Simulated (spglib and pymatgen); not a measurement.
```yaml
crystal:
  lattice:
    - [-3.18929, 3.18929, 6.36852]
    - [3.18929, -3.18929, 6.36852]
    - [3.18929, 3.18929, -6.36852]
  atoms:
    - { symbol: Li, position: [0.00000, 0.00000, 0.00000] }
    - { symbol: In, position: [0.75000, 0.25000, 0.50000] }
    - { symbol: In, position: [0.50000, 0.50000, 0.00000] }
    - { symbol: Cu, position: [0.25000, 0.75000, 0.50000] }
    - { symbol: Te, position: [0.13013, 0.09776, 0.48611] }
    - { symbol: Te, position: [0.90224, 0.38835, 0.03237] }
    - { symbol: Te, position: [0.61165, 0.64402, 0.51389] }
    - { symbol: Te, position: [0.35598, 0.86987, 0.96763] }
```

Q: Give the reciprocal lattice vectors (with 2π) and the volume of the Brillouin zone.

A: rows in 1/Å:
```
0.0000  0.9850  0.4933
0.9850  0.0000  0.4933
0.9850  0.9850  0.0000
```

Zone volume 0.9573 Å⁻³.

Q: How many irreducible k-points remain of a Γ-centred 6×6×6 mesh, with time reversal?

A: 36 of 216.

The structure is the DFT-relaxed one (GGA, GGA+U or r2SCAN) of Materials Project entry mp-1222542. Analysis: spglib and pymatgen, 0.01 Å.
